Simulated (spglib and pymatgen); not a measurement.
```xyz
28
Lattice="4.8306 0.0000 0.0000 0.0000 5.8120 0.0000 0.0000 0.0000 14.1643" Properties=species:S:1:pos:R:3 pbc="T T T"
Ba     3.5282     3.6656     9.3688
Ba     3.7177     2.1464     2.2867
Ba     1.1129     5.0523     4.7955
Ba     1.3024     0.7596    11.8776
Mn     1.6356     0.6729     8.2728
Mn     0.7797     5.1391     1.1907
Mn     4.0509     2.2331     5.8915
Mn     3.1950     3.5788    12.9737
F      4.8136     3.5616     6.9084
F      2.4323     2.2503    13.9905
F      2.3983     5.1563     7.2560
F      0.0170     0.6556     0.1738
F      3.3519     3.6501     4.5786
F      3.8939     2.1619    11.6608
F      0.9366     5.0679     9.5857
F      1.4786     0.7441     2.5035
F      0.9732     2.0697     9.3275
F      1.4421     3.7423     2.2453
F      3.3885     0.8363     4.8368
F      3.8574     4.9757    11.9190
F      3.1103     0.6915     9.4164
F      4.1356     5.1205     2.3343
F      0.6950     2.2145     4.7479
F      1.7203     3.5975    11.8300
F      2.6367     2.1690     7.1111
F      4.6091     3.6430     0.0289
F      0.2214     0.7370     7.0533
F      2.1939     5.0749    14.1354
```

Q: Reduce this cell to its standard setting and name the space group.

A: Orthorhombic, point group 222, Pearson symbol oP28; the primitive cell holds 28 atoms. Sites, in one of the equivalent choices of origin:

Space group P2₁2₁2₁ (No. 19); a = 4.8306 Å, b = 5.8120 Å, c = 14.1643 Å, α = β = γ = 90.00°

```csv
atom,site,symmetry,x,y,z
Ba,4a,1,0.2696,0.1307,0.8386
Mn,4a,1,0.3386,0.1158,0.5841
F,4a,1,0.0035,0.1128,0.0123
F,4a,1,0.3061,0.1280,0.1768
F,4a,1,0.2985,0.6439,0.1585
F,4a,1,0.1439,0.3810,0.3352
F,4a,1,0.0458,0.1268,0.4980
```

The structure is the DFT-relaxed one (GGA, GGA+U or r2SCAN) of Materials Project entry mp-540958. By spglib and pymatgen, symprec 0.01 Å.
